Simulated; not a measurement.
# InSe (R3m): a many-body input that goes wrong, and its mend

A first try at the lowest exciton of InSe (R3m), what the program said, and an input that works.

Main program and level: unnamed code; Bethe-Salpeter equation with static RPA screening on r2SCAN, plane waves, PAW.

The database entry behind the starting cell differs from later determinations by our own check (c about 1.5 % long), so it need not match the best structure at ambient conditions.

## (1) The structure

Symmetry: R3m, No. 160, trigonal system. Conventional cell: a = 4.000 Å, b = 4.000 Å, c = 25.320 Å, α = 90.00°, β = 90.00°, γ = 120.00°. In has 3 Se at 2.64 Å and 1 In at 2.82 Å nearest. Nearest to In lie 3 Se at 2.63 Å and 1 In at 2.82 Å. Se has 3 In at 2.64 Å nearest. Nearest to Se lie 3 In at 2.63 Å. Farther neighbours and most contacts between anions are not listed.

The cell and positions come from the Crystallography Open Database and are kept as given unless a step says otherwise. The default PAW set here is soft_2. Its files were made with PBE.

## (2) First try

Input file input.yaml:

```yaml
crystal:
  lattice:
    - [2.0, 1.1547005384, 8.44]
    - [-2.0, 1.1547005384, 8.44]
    - [0.0, -2.3094010768, 8.44]
  atoms:
    - { symbol: In, position: [0.0, 0.0, 0.0] }
    - { symbol: In, position: [0.1114, 0.1114, 0.1114] }
    - { symbol: Se, position: [0.6165, 0.6165, 0.6165] }
    - { symbol: Se, position: [0.8281, 0.8281, 0.8281] }
kpoints:
  mp_grid: { grid: [4, 4, 4] }
hamiltonian:
  xc: r2scan
scf:
  occupations: { method: fixed }
gw:
  n_empty_bands: 123
  ecut_chi: 60
  qp_bands: [v2, c2]
  qp_kpoints: []
  bse: { transition_bands: [v2, c2], scissors: -1.9 }
```

Started as:

```sh
> dft run input.yaml --threads 3 --pin off --max-ram 92160MiB --backend cuda --events-out ev --progress --plain --runs-dir out --devices 1 --max-vram 13GiB  # rebuilt from the run's record
```

Numbers of over 12 decimals in the logs are rounded to 6 here.

Log:

```text
GPUs: using 1 of 1 available (devices: 1).
Engine: dft, x86_64-unknown-linux-gnu
Pseudopotentials: kind: paw
Pseudopotential: In, paw, valence charge 13, recommended cutoff 500 eV (meta_gga), In.paw
Pseudopotential: Se, paw, valence charge 16, recommended cutoff 500 eV (meta_gga), Se.paw
Functional definition: r2SCAN
  parameter k0 = 0.174
  parameter k1 = 0.065
  parameter a1 = 4.9479
  exchange = r2scan_x(k0 = k0, k1 = k1, a1 = a1)
  correlation = r2scan_c
device memory: the entry about to start is reckoned to put 3.8 GiB on a device that reports 40.1 GiB free (of which the cap on the GPU budget leaves the run 13.0 GiB)
GPU FFT provider: cuFFT
GPU libraries: cuBLAS 13.8.2, cuFFT 12.4.0, cuSOLVER 12.3.4
Crystal: 4 atoms, lattice volume = 116.948 Å³
Basis set: ecut = 500 eV, 2965 PW (Γ), exchange–correlation on 256×256×256 points (64 copies of the dense FFT grid, shifted against one another)
Bands: 35, of which v1, the nominal top of the filled ones, is band 29 counted from 1 (28 counted from 0)
Symmetry: 6 space group operations
Space group: R3m (ITA 160), of the structure as read, at distance tolerance 4.9e-5 Å
k-points: 13 of 64 (time reversal used)
Non-local potential: In, projectors of the file, l = 0: 2, l = 1: 2, l = 2: 2, l = 3: 2
Non-local potential: Se, projectors of the file, l = 0: 2, l = 1: 2, l = 2: 3, l = 3: 1
PAW form: soft (Blöchl's): semilocal exchange-correlation on the pseudo side does not see the compensation charge
PAW frozen core: In, regenerated for the run's functional (the file was generated under x = pbe(κ = 0.804, μ = 0.219515), c = pbe(β = 0.066725))
PAW frozen core: Se, regenerated for the run's functional (the file was generated under x = pbe(κ = 0.804, μ = 0.219515), c = pbe(β = 0.066725))
PAW one-centre angular grid: In, 590 points (default); XC on 289 of its mesh's 2783 points in the sphere
PAW one-centre angular grid: Se, 590 points (default); XC on 160 Gauss nodes
Initial density: superposition of atomic densities (neutral atoms: chi_scale 0, normalization atom), corrected by the library's trained network
Initial wavefunctions: pseudopotential atomic-orbital guess
GPU buffer pool allocated for 262144 grid points (all kernels)
GPU transforms: local potential and band sums: pruned to the plane-wave sphere, on 64×64×64
Functional: x = r2scan, c = r2scan; τ floored in thin density (d = 2e-4 eV/Å³)
SCF iter   1: F=—  HF=-22182.513806 eV  |F-HF|=—  |Δ(HF+E_count)|=         —  Δρ=6.19e-3  dr2=3.79e-2  dr2_τ=1.63e-2  ethr=1.77e-3  ⟨swp⟩=5.0  Hψ=1636  notcnv=0  defer=52
preconditioner: auto → Resta (q_TF=auto, 2.427 Å⁻¹)  ε∞=3.0  [insulator: Δε(μ)=0.846 eV  Ē_g=14.825 eV  n_scr=30 (ndim 8)  ℏωp=21.2 eV  f_vac=0.087  ε∞_Penn≈3.0]
SCF iter   2: F=—  HF=-22182.526323 eV  |F-HF|=—  |Δ(HF+E_count)|=   1.25e-2  Δρ=2.56e-3  dr2=5.56e-3  dr2_τ=2.70e-4  ethr=6.54e-5  ⟨swp⟩=2.5  Hψ=875  notcnv=0  defer=52
SCF iter   3: F=—  HF=-22182.526689 eV  |F-HF|=—  |Δ(HF+E_count)|=   3.66e-4  Δρ=7.64e-4  dr2=6.12e-4  dr2_τ=1.86e-5  ethr=9.59e-6  ⟨swp⟩=2.6  Hψ=700  notcnv=0  defer=52
SCF iter   4: F=—  HF=-22182.526802 eV  |F-HF|=—  |Δ(HF+E_count)|=   1.13e-4  Δρ=1.92e-4  dr2=5.11e-5  dr2_τ=2.11e-6  ethr=1.05e-6  ⟨swp⟩=3.0  Hψ=841  notcnv=0  defer=52
SCF iter   5: F=—  HF=-22182.526811 eV  |F-HF|=—  |Δ(HF+E_count)|=   8.93e-6  Δρ=5.76e-5  dr2=4.87e-6  dr2_τ=1.20e-7  ethr=8.80e-8  ⟨swp⟩=2.6  Hψ=773  notcnv=0  defer=20
SCF iter   6: F=—  HF=-22182.526813 eV  |F-HF|=—  |Δ(HF+E_count)|=   1.89e-6  Δρ=1.56e-5  dr2=5.54e-7  dr2_τ=9.86e-9  ethr=8.40e-9  ⟨swp⟩=2.0  Hψ=665  notcnv=0  defer=21
SCF iter   7: F=-22182.526813 eV  HF=-22182.526813 eV  |F-HF|=1.94e-8  |Δ(HF+E_count)|=   2.42e-7  Δρ=4.89e-6  dr2=3.93e-8  dr2_τ=2.17e-9  ethr=1.72e-10  ⟨swp⟩=9.5  Hψ=1740  notcnv=0
SCF 1 converged in 7 iterations: F = -22182.526813 eV  dr2 = 3.93e-8
[...]
device memory: the entry about to start is reckoned to put 4.8 GiB on a device that reports 46.2 GiB free (of which the cap on the GPU budget leaves the run 13.0 GiB)
NSCF: frozen V_eff on 13 k-points
[...]
WARN: gw: not made: G₀W₀ refused: gw.bse.scissors = -1.9 eV closes the least direct gap, 0.863872 eV on the levels of the self-consistent loop at fractional k = (-0.500000, -0.500000, -0.500000) (k-index 12, counted from 0). Give a shift above -0.863400 eV, or none. The gap that is left must also exceed the exciton binding energy, and this is tested only in the Bethe–Salpeter solve. The run goes on to what it still can, and will not end as completed
SCF converged after 7 iterations
Free energy (F): -22182.526813 eV
Harris-Foulkes:  -22182.526813 eV  (|F-HF|=1.94e-8)
Internal energy: -22182.526813 eV  (E = F + TS)
E sigma→0 (E₀):  -22182.526813 eV
Fermi energy:    7.061300 eV
--- Per-component energies (eV) ---
  E_band       = -954.134453
  E_kinetic    = 723.660064
  E_local      = -7924.572570  (includes V_loc(G=0)·N_el)
  E_nonlocal   = -454.896020
  E_hartree    = 3656.947070
  E_xc         = -598.131109
  E_vxc        = -424.333526  (∫ρ·V_xc dr)
  E_paw        = -12219.731579  (= ΣΔE_a)
  E_vpaw       = -213.030871  (= ΣTr[D̂ρ^β])
  E_aug_tail   = -0.000403  (compensation charges beyond the density's cutoff)
  E_vtau       = 25.147901  (kinetic-family band-sum trace: ∫τ·v_τ [+ j·A + Jᵃ·Aᵃ] dr)
  E_ewald      = -5364.203816
  E_core_change = -1.598449  (= ΣΔE_core)
  E_smearing   = -0.000000  (= −TS)
  E_closure    = 0.000000  (closes the sum)
  Σ components = -22182.526813   (vs F -22182.526813, Δ=0.00e0)
--- Band table (eV; the first three rows and the last of 13) ---
  k-point 0: bands = [... 25 lower, 5.6972, 5.6972, 5.7897, 5.7897, 9.1163, 9.6448, 11.8005, 11.8005, ... 2 higher]
  k-point 1: bands = [... 25 lower, 4.9589, 5.0949, 5.2313, 6.0258, 9.4079, 9.6048, 11.5174, 11.7386, ... 2 higher]
  k-point 2: bands = [... 25 lower, 4.6266, 4.6374, 4.7376, 5.3410, 8.5521, 9.3540, 11.0638, 11.4251, ... 2 higher]
  k-point 12: bands = [... 25 lower, 5.6266, 5.8666, 5.8666, 7.0613, 7.9252, 9.6901, 11.7184, 11.7184, ... 2 higher]
```

The job ended after 6.6 s (1 × NVIDIA H100 80GB HBM3 (shared by 6 runs) with 3 threads of AMD EPYC 7R13 (Zen 3), shared host; peak memory 1 GiB).

The column dr2 measures how far the density is from self-consistency, as an energy; F and HF (Harris–Foulkes) agree once it is small.

Q: What is the fault?

The self-consistent loop converged; the step after it was not made. The program's words: G₀W₀ refused: gw.bse.scissors = -1.9 eV closes the least direct gap, 0.863872 eV on the levels of the self-consistent loop at fractional k = (-0.500000, -0.500000, -0.500000) (k-index 12, counted from 0). Give a shift above -0.863400 eV, or none. The gap that is left must also exceed the exciton binding energy, and this is tested only in the Bethe–Salpeter solve

The fault: negative scissors that close the gap. A shift more negative than minus the least direct gap leaves transitions of zero or negative energy.

## (3) A better input

Light makes an electron and a hole together. The Bethe-Salpeter equation adds their screened attraction and their exchange, in a window of bands around the gap. The screening is rebuilt for this mesh, statically, with 190 empty bands and 150 eV, which need not match the G0W0 run that gave the shift.

input.yaml, the sections that differ from step 2:

```yaml
kpoints:
  mp_grid: { grid: [6, 6, 6] }
gw:
  n_empty_bands: 190
  ecut_chi: 150
  qp_bands: [v1, c1]
  qp_kpoints: []
  bse:
    transition_bands: [v6, c5]
    qp_source: scissors
    spin: both
    broadening: 0.15
    e_max: 7
    de: 0.05
    n_excitons: 12
    scissors: 0.506
# crystal, hamiltonian, scf: as in step 2
```

Log:

```text
GPUs: using 1 of 1 available (devices: 1).
[...]
GPU FFT provider: cuFFT
GPU libraries: cuBLAS 13.8.2, cuFFT 12.4.0, cuSOLVER 12.3.4
Crystal: 4 atoms, lattice volume = 116.948 Å³
Basis set: ecut = 500 eV, 2965 PW (Γ), exchange–correlation on 256×256×256 points (64 copies of the dense FFT grid, shifted against one another)
Bands: 35, of which v1, the nominal top of the filled ones, is band 29 counted from 1 (28 counted from 0)
[... 1 set-up line left out ...]
[...]
k-points: 32 of 216 (time reversal used)
[...]
GPU buffer pool allocated for 262144 grid points (all kernels)
[...]
SCF iter   1: F=—  HF=-22182.573806 eV  |F-HF|=—  |Δ(HF+E_count)|=         —  Δρ=5.84e-3  dr2=3.03e-2  dr2_τ=1.59e-2  ethr=1.77e-3  ⟨swp⟩=5.0  Hψ=4121  notcnv=0  defer=128
[...]
no quasiparticle row is asked (gw.qp_kpoints: []): no self-energy is formed
--- BSE, the full Hamiltonian: transition bands 24..34 (1-based), QP source scissors Δ = 0.5060 eV, η = 0.1500 eV ---
  direct gap over the transition bands E_g = 1.3729 eV
  independent-particle ε₂ (isotropic): the first peak in photon energy that reaches 0.5 of the largest value on the photon grid stands at 4.1000 eV
  singlet: D = 6486 transitions (at most N_k N_v N_c = 216·6·6), matrices of 112.55 MB by symmetry, their asymmetry as assembled 3.19e-14
    solver: dense (6486 poles)
    ε₂ (isotropic): the first peak in photon energy that reaches 0.5 of the largest value on the photon grid stands at 3.8000 eV
    lowest excitons Ω (binding E_g − Ω): Ω1 = 1.2150 eV (0.1579 eV) Ω2 = 2.1162 eV (-0.7433 eV) Ω3 = 2.1238 eV (-0.7509 eV)
  triplet (exchange-off; dark — its exciton energies are the physical product): D = 6486 transitions (at most N_k N_v N_c = 216·6·6), matrices of 112.55 MB by symmetry, their asymmetry as assembled 3.19e-14
    solver: dense (6486 poles)
[...]
[key lines of the parts left out:]
SCF converged after 7 iterations
Free energy (F): -22182.588159 eV
Fermi energy:    7.050266 eV
```

Run time: 3 min. Hardware: 1 × NVIDIA H100 80GB HBM3 (shared by 6 runs) with 3 threads; peak memory 4.1 GiB.

Numbers from this step:

```
RPA ε∞ on this mesh (eigenvalues)                              : 6.836, 6.836, 7.287
lowest singlet exciton                                         : 1.215 eV
binding of the lowest state below the direct gap               : 0.1579 eV
first strong exciton (over a fiftieth of the strongest listed) : 1.215 eV
direct gap of the transition levels                            : 1.373 eV
transitions in the window                                      : 6486
lowest triplet exciton                                         : 1.205 eV
triplet binding                                                : 0.1682 eV
```

The binding is 0.79 times the screened Coulomb term of one mesh cell (0.20 eV), so it is not shown settled.

The lowest singlet stands at 1.215 eV, 0.158 eV under the least direct gap on its mesh.

## (4) Results

```json
{
  "first try": "the many-body step was refused after 6.6 s",
  "better run": "lowest singlet 1.21 eV (6×6×6 mesh, bands v6 to c5, scissors 0.506 eV, screening to 150 eV, broadening 0.15 eV)"
}
```

With a shift of +0.51 eV, taken from G0W0, the step runs. The lowest singlet lies at 1.215 eV, 0.158 eV below the direct gap of 1.373 eV and is bright. The many-body steps are scalar-relativistic: spin-orbit coupling is not in them.

[Paths, hosts, dates, memory and timing lines, banners, echoed tables and standing remarks are left out of the program output.]

[Logs are printed without paths, hosts, clocks, repeated set-up lines and the standing remarks that a program may print on its own settings, such as how far it seeks lower states.]

[Runs of the session that timed out or met a known fault of the program may be left out.]

[Cells called generated may have been cut or substituted from an entry of the Crystallography Open Database or the Materials Project.]

[Hosts, paths, dates, database ids (printed as entryN), source tags and the programs' standing remarks are cut or masked in the printed files.]
